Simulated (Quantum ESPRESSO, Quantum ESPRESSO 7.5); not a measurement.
## AlN/SiC(110) interfaces, stepped through the in-plane cubic lattice constant

What law, if any, do the results for AlN/SiC(110) interfaces follow against the in-plane cubic lattice constant?

Program: Quantum ESPRESSO 7.5. Level of theory: plane-wave DFT, LDA, GBRV ultrasoft pseudopotentials. Results are calculated unless marked as measured.

The structure was built from a prototype and need not be the compound's stable phase.

### 1. Set-up

The structure is orthorhombic, space group Imm2 (No. 44). The conventional cell has a = 3.013 Å, b = 3.087 Å, c = 4.261 Å, α = 90.00°, β = 90.00°, γ = 90.00°. Nearest to Al lie 4 N at 1.85 to 1.88 Å. Nearest to N lie 4 Al at 1.85 to 1.88 Å. Farther neighbours and most contacts between anions are not listed.

Set-up: Each bulk cell keeps the common in-plane lattice and relaxes along the normal and in its atoms; the superlattice is stacked from these relaxed cells and held, so that both halves are the crystals whose edges are computed. Edges are hung on the mean electrostatic potential over one period in the middle of each half. Fermi-Dirac smearing of 0.002 Ry; edges are taken by band count, which loses its meaning where this level closes a crystal's gap.

Members 4.332, 4.367, 4.402 and 4.438 took the same steps and show in the table alone.

### 2. Relaxing cell and ions, 4.261 Å

What the set-up leaves free in this member is relaxed.

m0.first.relax.in reads:

```
&control
  prefix = 'm0.first.relax'
  outdir = './out'
  pseudo_dir = './pseudo'
  nstep = 70
  forc_conv_thr = 0.0004
  calculation = 'vc-relax'
/
&system
  ibrav = 0
  nat = 4
  ntyp = 2
  ecutwfc = 48
  ecutrho = 240
  occupations = 'smearing'
  smearing = 'fd'
  degauss = 0.002
/
&electrons
  conv_thr = 1e-09
  mixing_beta = 0.4
  electron_maxstep = 120
/
&ions
/
&cell
  cell_dofree = 'z'
  press_conv_thr = 0.4
/
ATOMIC_SPECIES
  Al  26.9815  al_lda_v1.uspp.F.UPF
  N   14.0070  n_lda_v1.2.uspp.F.UPF
CELL_PARAMETERS angstrom
  4.26100000000000 0.00000000000000 0.00000000000000
  0.00000000000000 3.01298199463588 0.00000000000000
  0.00000000000000 0.00000000000000 3.08680005350446
ATOMIC_POSITIONS crystal
  Al  0.000000000000 0.000000000000 0.000000000000
  N   0.250000000000 0.500000000000 0.000000000000
  Al  0.500000000000 0.500000000000 0.500000000000
  N   0.750000000000 0.000000000000 0.500000000000
K_POINTS automatic
  3 4 4 0 0 0
```

Launch:

```bash
> OMP_NUM_THREADS=1 mpirun -n 4 pw.x -nk 2 -in m0.first.relax.in > m0.first.relax.out
```

The program printed:

```text
Program PWSCF v.7.5 starts
[citation notice left out]

     Parallel version (MPI & OpenMP), running on       4 processor cores
     Number of MPI processes:                 4
     Threads/MPI process:                     1

     MPI processes distributed on     1 nodes
[...]
Current dimensions of program PWSCF are:
     Max number of different atomic species (ntypx) = 10
     Max number of k-points (npk) =  40000
     Max angular momentum in pseudopotentials (lmaxx) =  4
     Found identity + ( -0.5000 -0.5000 -0.5000) symmetry
     This is a supercell, fractional translations are disabled
     Message from routine setup:
     using ibrav=0 with symmetry is DISCOURAGED, use correct ibrav instead

     K-points division:     npool     =       2
     R & G space division:  proc/nbgrp/npool/nimage =       2
     Subspace diagonalization in iterative solution of the eigenvalue problem:
     a serial algorithm will be used

     Parallelization info
     --------------------
     sticks:   dense  smooth     PW     G-vecs:    dense   smooth      PW
     Min         437     349    106                 8395     6017    1035
     Max         438     350    107                 8396     6018    1036
     Sum         875     699    213                16791    12035    2071

     Using Slab Decomposition

     bravais-lattice index     =            0
     lattice parameter (alat)  =       8.0521  a.u.
     unit-cell volume          =     267.4319 (a.u.)^3
     number of atoms/cell      =            4
     number of atomic types    =            2
     number of electrons       =        16.00
     number of Kohn-Sham states=           12
     kinetic-energy cutoff     =      48.0000  Ry
     charge density cutoff     =     240.0000  Ry
     scf convergence threshold =      1.0E-09
     mixing beta               =       0.4000
     number of iterations used =            8  plain     mixing
     energy convergence thresh.=      1.0E-04
     force convergence thresh. =      4.0E-04
     press convergence thresh. =      4.0E-01
     Exchange-correlation= SLA  PZ   NOGX NOGC
                           (   1   1   0   0   0   0   0)
     nstep                     =           70

     celldm(1)=   8.052123  celldm(2)=   0.000000  celldm(3)=   0.000000
     celldm(4)=   0.000000  celldm(5)=   0.000000  celldm(6)=   0.000000

     crystal axes: (cart. coord. in units of alat)
               a(1) = (   1.000000   0.000000   0.000000 )
               a(2) = (   0.000000   0.707107   0.000000 )
               a(3) = (   0.000000   0.000000   0.724431 )

     reciprocal axes: (cart. coord. in units 2 pi/alat)
               b(1) = (  1.000000  0.000000  0.000000 )
               b(2) = (  0.000000  1.414214  0.000000 )
               b(3) = (  0.000000  0.000000  1.380394 )

     PseudoPot. # 1 for Al read from file:
     ./pseudo/al_lda_v1.uspp.F.UPF
     Pseudo is Ultrasoft + core correction, Zval =  3.0
     Generated by new atomic code, or converted to UPF format
     Using radial grid of  893 points,  3 beta functions with:
                l(1) =   0
                l(2) =   1
                l(3) =   2
     Q(r) pseudized with  8 coefficients,  rinner =    0.900   0.900   0.900
                                                       0.900   0.900

     PseudoPot. # 2 for N  read from file:
     ./pseudo/n_lda_v1.2.uspp.F.UPF
     Pseudo is Ultrasoft + core correction, Zval =  5.0
     Generated by new atomic code, or converted to UPF format
     Using radial grid of  729 points,  4 beta functions with:
                l(1) =   0
                l(2) =   0
                l(3) =   1
                l(4) =   1
     Q(r) pseudized with  8 coefficients,  rinner =    0.900   0.900   0.900

     atomic species   valence    mass     pseudopotential
     Al                3.00    26.98150     Al( 1.00)
     N                 5.00    14.00700     N ( 1.00)

      4 Sym. Ops. (no inversion) found

   Cartesian axes

     site n.     atom                  positions (alat units)
         1        Al     tau(   1) = (   0.0000000   0.0000000   0.0000000  )
         2        N      tau(   2) = (   0.2500000   0.3535534   0.0000000  )
         3        Al     tau(   3) = (   0.5000000   0.3535534   0.3622154  )
         4        N      tau(   4) = (   0.7500000   0.0000000   0.3622154  )

     number of k points=    18  Fermi-Dirac smearing, width (Ry)=  0.0020
                       cart. coord. in units 2pi/alat
        k(    1) = (   0.0000000   0.0000000   0.0000000), wk =   0.0416667
        k(    2) = (   0.0000000   0.0000000   0.3450985), wk =   0.0833333
        k(    3) = (   0.0000000   0.0000000  -0.6901970), wk =   0.0416667
        k(    4) = (   0.0000000   0.3535534   0.0000000), wk =   0.0833333
        k(    5) = (   0.0000000   0.3535534   0.3450985), wk =   0.1666667
        k(    6) = (   0.0000000   0.3535534  -0.6901970), wk =   0.0833333
        k(    7) = (   0.0000000  -0.7071068   0.0000000), wk =   0.0416667
        k(    8) = (   0.0000000  -0.7071068   0.3450985), wk =   0.0833333
        k(    9) = (   0.0000000  -0.7071068  -0.6901970), wk =   0.0416667
        k(   10) = (   0.3333333   0.0000000   0.0000000), wk =   0.0833333
[...]
k(   18) = (   0.3333333  -0.7071068  -0.6901970), wk =   0.0833333

     Dense  grid:    16791 G-vectors     FFT dimensions: (  40,  30,  30)

     Smooth grid:    12035 G-vectors     FFT dimensions: (  36,  25,  25)

     Estimated max dynamical RAM per process >      13.94 MB

     Estimated total dynamical RAM >      51.64 MB

     Initial potential from superposition of free atoms

     starting charge      15.9956, renormalised to      16.0000
     Starting wfcs are   16 randomized atomic wfcs

     total cpu time spent up to now is        0.7 secs

     per-process dynamical memory:    14.7 Mb

     Self-consistent Calculation

     iteration #  1     ecut=    48.00 Ry     beta= 0.40
     Davidson diagonalization with overlap
     ethr =  1.00E-02,  avg # of iterations =  3.9

     total cpu time spent up to now is        0.8 secs

     total energy              =     -53.77036956 Ry
     estimated scf accuracy    <       1.25504445 Ry

     iteration #  2     ecut=    48.00 Ry     beta= 0.40
[...]
total energy              =     -54.03496797 Ry
     estimated scf accuracy    <       0.03095634 Ry

     iteration #  3     ecut=    48.00 Ry     beta= 0.40
[...]
total energy              =     -54.03338646 Ry
[...]
CASE: enthalpy          _new < enthalpy          _old

     new trust radius        =       0.0141926012 bohr
     new conv_thr            =            4.4E-11 Ry

     new unit-cell volume =    269.47462 a.u.^3 (    39.93202 Ang^3 )
     density =      3.40894 g/cm^3

CELL_PARAMETERS (angstrom)
   4.261000000   0.000000000   0.000000000
   0.000000000   3.012981995   0.000000000
   0.000000000   0.000000000   3.110378230

ATOMIC_POSITIONS (crystal)
Al              -0.0025568576        0.0000000000        0.0000000000
N                0.2525568470        0.5000000000        0.0000000000
Al               0.4974431311        0.5000000000        0.5000000000
N                0.7525568795        0.0000000000        0.5000000000

[...]
NEW-OLD atomic charge density approx. for the potential
     New effective cutoffs (rho, wfc):  239.83   47.97

     total cpu time spent up to now is        2.7 secs

     per-process dynamical memory:    19.0 Mb

     Self-consistent Calculation

     iteration #  1     ecut=    48.00 Ry     beta= 0.40
     Davidson diagonalization with overlap
     ethr =  1.00E-06,  avg # of iterations =  4.2

     total cpu time spent up to now is        2.9 secs

     total energy              =     -54.03469468 Ry
     estimated scf accuracy    <       0.00004111 Ry

[...]
iteration #  7     ecut=    48.00 Ry     beta= 0.40
[...]
End of self-consistent calculation

[...]
the Fermi energy is     9.1525 ev

!    total energy              =     -54.03469467 Ry
     estimated scf accuracy    <          3.3E-11 Ry
     smearing contrib. (-TS)   =       0.00000000 Ry
     internal energy E=F+TS    =     -54.03469467 Ry

     The total energy is F=E-TS. E is the sum of the following terms:
     one-electron contribution =      -1.15146305 Ry
     hartree contribution      =      11.02738796 Ry
     xc contribution           =     -19.68347540 Ry
     ewald contribution        =     -44.22714419 Ry

     convergence has been achieved in   7 iterations

     Forces acting on atoms (cartesian axes, Ry/au):

     atom    1 type  1   force =    -0.00007899    0.00000000    0.00000000
     atom    2 type  2   force =     0.00007896    0.00000000    0.00000000
     atom    3 type  1   force =    -0.00007880    0.00000000    0.00000000
     atom    4 type  2   force =     0.00007883    0.00000000    0.00000000

     Total force =     0.000158     Total SCF correction =     0.000003

     Computing stress (Cartesian axis) and pressure

          total   stress  (Ry/bohr**3)                   (kbar)     P=       64.24
   0.00048627   0.00000000   0.00000000           71.53        0.00        0.00
   0.00000000   0.00082192   0.00000000            0.00      120.91        0.00
   0.00000000   0.00000000   0.00000198            0.00        0.00        0.29

     Energy error            =      1.5E-04 Ry
     Gradient error          =      7.9E-05 Ry/Bohr
     Cell gradient error     =      2.9E-01 kbar

     number of scf cycles    =   3
     number of bfgs steps    =   2

     enthalpy           old  =     -54.0345419014 Ry
     enthalpy           new  =     -54.0346946705 Ry

     CASE: enthalpy          _new < enthalpy          _old

     new trust radius        =       0.0002971630 bohr
     new conv_thr            =            1.0E-11 Ry

     new unit-cell volume =    269.49902 a.u.^3 (    39.93563 Ang^3 )
     density =      3.40864 g/cm^3

CELL_PARAMETERS (angstrom)
   4.261000000   0.000000000   0.000000000
   0.000000000   3.012981995   0.000000000
   0.000000000   0.000000000   3.110659756

ATOMIC_POSITIONS (crystal)
Al              -0.0025783474        0.0000000000        0.0000000000
N                0.2525783329        0.5000000000        0.0000000000
Al               0.4974216658        0.5000000000        0.5000000000
N                0.7525783487        0.0000000000        0.5000000000

[...]
NEW-OLD atomic charge density approx. for the potential
     New effective cutoffs (rho, wfc):  239.83   47.97

     total cpu time spent up to now is        3.6 secs

     per-process dynamical memory:    18.3 Mb

[...]
!    total energy              =     -54.03469564 Ry
[...]
Total force =     0.000001     Total SCF correction =     0.000001
[...]
Self-consistent Calculation

     iteration #  1     ecut=    48.00 Ry     beta= 0.40
     Davidson diagonalization with overlap
     c_bands:  1 eigenvalues not converged
     c_bands:  1 eigenvalues not converged
     c_bands:  2 eigenvalues not converged
     ethr =  1.00E-06,  avg # of iterations = 14.5

     total cpu time spent up to now is        4.8 secs

     total energy              =     -53.77804228 Ry
     estimated scf accuracy    <       1.23868767 Ry

[...]
iteration # 12     ecut=    48.00 Ry     beta= 0.40
[...]
End of self-consistent calculation

          k = 0.0000 0.0000 0.0000 (  1497 PWs)   bands (ev):

    -8.0220  -4.9809   2.1021   4.9091   5.3978   6.9748   7.1744   7.2637
    10.2801  11.6794  15.5855  19.3452

          k = 0.0000 0.0000 0.3425 (  1523 PWs)   bands (ev):

    -7.4147  -5.0571   2.7364   3.1419   4.8070   5.7974   6.4049   7.1841
    12.2646  13.6177  17.1141  18.6157

          k = 0.0000 0.0000-0.6849 (  1508 PWs)   bands (ev):

    -5.9846  -5.9846   2.6017   2.6017   4.5251   4.5251   6.6533   6.6533
    14.9795  14.9795  16.7310  16.7310

          k = 0.0000 0.3536 0.0000 (  1515 PWs)   bands (ev):

    -7.3669  -4.9795   2.7949   3.3569   4.9694   5.3731   6.4806   6.9259
    12.0380  13.4740  17.2669  18.8477

          k = 0.0000 0.3536 0.3425 (  1505 PWs)   bands (ev):

    -6.8058  -4.9486   3.1843   3.4917   4.1944   4.2552   6.1110   6.1318
    13.1111  13.1753  17.4590  18.4722

          k = 0.0000 0.3536-0.6849 (  1500 PWs)   bands (ev):

    -5.5665  -5.5665   2.6030   2.6030   4.8807   4.8807   5.3735   5.3735
    12.4811  12.4811  17.2516  17.2516

[...]
the Fermi energy is     9.1505 ev

!    total energy              =     -54.03471244 Ry
     estimated scf accuracy    <          1.6E-12 Ry
     smearing contrib. (-TS)   =       0.00000000 Ry
     internal energy E=F+TS    =     -54.03471244 Ry

     The total energy is F=E-TS. E is the sum of the following terms:
     one-electron contribution =      -1.15335731 Ry
     hartree contribution      =      11.02773297 Ry
     xc contribution           =     -19.68320606 Ry
     ewald contribution        =     -44.22588205 Ry

     convergence has been achieved in  12 iterations

     Forces acting on atoms (cartesian axes, Ry/au):

     atom    1 type  1   force =    -0.00000211    0.00000000    0.00000000
     atom    2 type  2   force =     0.00000218    0.00000000    0.00000000
     atom    3 type  1   force =    -0.00000218    0.00000000    0.00000000
     atom    4 type  2   force =     0.00000211    0.00000000    0.00000000

     Total force =     0.000004     Total SCF correction =     0.000000
     SCF correction compared to forces is large: reduce conv_thr to get better values

     Computing stress (Cartesian axis) and pressure

          total   stress  (Ry/bohr**3)                   (kbar)     P=       63.97
   0.00048465   0.00000000   0.00000000           71.29        0.00        0.00
   0.00000000   0.00082048   0.00000000            0.00      120.70        0.00
   0.00000000   0.00000000  -0.00000055            0.00        0.00       -0.08

[...]
=------------------------------------------------------------------------------=
   JOB DONE.
=------------------------------------------------------------------------------=
```

Elapsed: 7.2 s, on 4 MPI ranks of Intel Xeon at 2.70GHz, shared host; peak memory 0.24 GiB; 26 s of CPU time.

Step by step:

```tsv
step	energy less that of the first step (eV)	largest force (eV/Å)	volume (Å³)
1	0.0000	0.2803	39.63
2	-0.0060	0.1239	39.76
3	-0.0081	0.0020	39.93
4	-0.0081	0.0000	39.94
5	-0.0083	0.0001	39.94
```

```tsv
cell as run	before	after	change
a (Å)	4.261	4.261	+0.0 %
b (Å)	3.013	3.013	+0.0 %
c (Å)	3.087	3.111	+0.8 %
volume (Å³/atom)	9.91	9.98	+0.8 %
```

The atoms that moved most (Å, as changes of fractional coordinates times the final cell):

```tsv
atom	dx	dy	dz	length
N4	0.011	0.000	0.000	0.011
Al1	-0.011	0.000	0.000	0.011
Al3	-0.011	0.000	0.000	0.011
N2	0.011	0.000	0.000	0.011
```

The relaxed structure:

```cif
data_structure
_symmetry_space_group_name_H-M 'P 1'
_symmetry_Int_Tables_number 1
_cell_length_a 4.2610
_cell_length_b 3.0130
_cell_length_c 3.1107
_cell_angle_alpha 90.000
_cell_angle_beta 90.000
_cell_angle_gamma 90.000
_cell_volume 39.94
loop_
_atom_site_label
_atom_site_type_symbol
_atom_site_fract_x
_atom_site_fract_y
_atom_site_fract_z
_atom_site_occupancy
Al1 Al 0.99742 0.00000 0.00000 1
N2 N 0.25258 0.50000 0.00000 1
Al3 Al 0.49742 0.50000 0.50000 1
N4 N 0.75258 0.00000 0.50000 1
```

 The last row is no step: it is a fresh SCF in the final cell with a new plane-wave basis, -0 meV from the row before.

Numbers from this step:

* free energy: -735.1797 eV
* Fermi energy: 9.150 eV

(Continued in part 2 of 10.)

[Logs are printed without paths, hosts, clocks, repeated set-up lines and the standing remarks that a program may print on its own settings, such as how far it seeks lower states.]

[Hosts, paths, dates, database ids (printed as entryN), source tags and the programs' standing remarks are cut or masked in the printed files.]

[Maps of the electrostatic potential energy from the unnamed code leave out the sawtooth potential of an applied field or a dipole correction, so their vacuum need not be flat; planar profiles and work functions include it.]
